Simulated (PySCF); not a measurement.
Homolysis of single bonds, series Al NH2-H. All species are isolated molecules in the gas phase. Strings in code marks are SMILES.

Method: PySCF with TPSSh-D3(BJ)/def2-TZVP // B3LYP-D3(BJ)/def2-TZVP. All candidates: neutral, multiplicity 2. 

The dipole moment is 1.92 D. The highest occupied spin orbital is -7.83 eV.

Say which member has these values.
(A) `[NH2]`
(B) `[NH2][AlH]`
(C) `[AlH2]`
(D) `[NH2][Al][NH2]`

A, `[NH2]`. The others give `[NH2][AlH]`: 1.23 D, -5.04 eV; `[AlH2]`: 0.42 D, -5.17 eV; `[NH2][Al][NH2]`: 0.87 D, -4.97 eV
